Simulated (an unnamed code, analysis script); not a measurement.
## Easy axis and orbital moments of MnS2 (Hauerite): cost of one run

unnamed code; unnamed-code DFT on spinors with self-consistent spin-orbit coupling, moments typed along an axis; PBEsol+U, PAW set soft_1; PAW set soft_1. The cell holds 12 atoms.

Input file input.yaml:

```yaml
crystal:
  lattice:
    - [6.097, 0.0, 0.0]
    - [0.0, 6.097, 0.0]
    - [0.0, 0.0, 6.097]
  atoms:
    - { symbol: Mn, position: [0.0, 0.0, 0.0], spin: 4.4, spin_axis: [0.0, 0.0, 1.0] }
    - { symbol: Mn, position: [0.5, 0.0, 0.5], spin: 4.4, spin_axis: [0.0, 0.0, 1.0] }
    - { symbol: Mn, position: [0.5, 0.5, 0.0], spin: 4.4, spin_axis: [0.0, 0.0, -1.0] }
[... 3 atom lines left out ...]
    - { symbol: S, position: [0.9012, 0.0988, 0.5988] }
    - { symbol: S, position: [0.5988, 0.9012, 0.0988] }
    - { symbol: S, position: [0.5988, 0.5988, 0.5988] }
    - { symbol: S, position: [0.9012, 0.4012, 0.0988] }
    - { symbol: S, position: [0.0988, 0.9012, 0.4012] }
    - { symbol: S, position: [0.4012, 0.0988, 0.9012] }
kpoints:
  mp_grid: { grid: [5, 5, 5] }
hamiltonian:
  xc: pbesol
  hubbard:
    projectors: ortho-atomic
    sites: [{ species: Mn, l: d, u_eff: 4.0 }]
  pseudopotentials: { kind: paw_fr, paw: { folder: soft_1 }, xc_functional: pbe }
scf:
  occupations: { method: fermi_dirac, width: 0.05 }
  max_iter: 120
  convergence: { dr2_threshold: 1.0e-08 }
basis:
  ecutwfc: 420.0
magnetization:
  noncollinear: true
  spin_orbit: true
output:
  hubbard: { sites: [{ species: Mn, l: d }] }
```

On the command line:

```bash
$ dft run input.yaml --threads 2 --pin off --max-ram 4096MiB --backend cpu --events-out ev --progress --plain --runs-dir out
```

For reference, a run of the same kind (12 atoms, 8 k-points, 132 bands, 4,385 plane waves and two-component spinors; 13 SCF cycles) took 1.8 min and 1.7 GiB on the same hardware.

Q: Estimate wall time and peak memory on 2 threads of Arm Neoverse V1, shared host.

A cutoff of 420 eV is a sphere of radius 10.5 Å⁻¹, so a cell of 227 Å³ holds about V·G³/6π² = 4,429 plane waves. Symmetry cuts the 5×5×5 mesh from 125 to 27 points. The run has 27 k-points, 132 bands, 4,385 plane waves and two-component spinors. Taking the work of a cycle as k-points × spins × bands × plane waves, that is 3.4 times the reference, or 6 min at the reference's 13 cycles. The run needed as many. One copy of the wavefunctions takes 0.47 GiB at 16 bytes a coefficient, against 0.14 GiB in the reference; grids, projectors and work arrays come on top. Measured: about 5.7 min, with a peak of 2.7 GiB. The estimate holds within 25 %.

[Logs and program files are shortened in this print: banners, set-up blocks, solver, clock and traceback lines can be left out without a mark of their own.]

[Logs are printed without paths, hosts, clocks, repeated set-up lines and the standing remarks that a program may print on its own settings, such as how far it seeks lower states.]

[Hosts, paths, dates, database ids (printed as entryN), source tags and the programs' standing remarks are cut or masked in the printed files.]
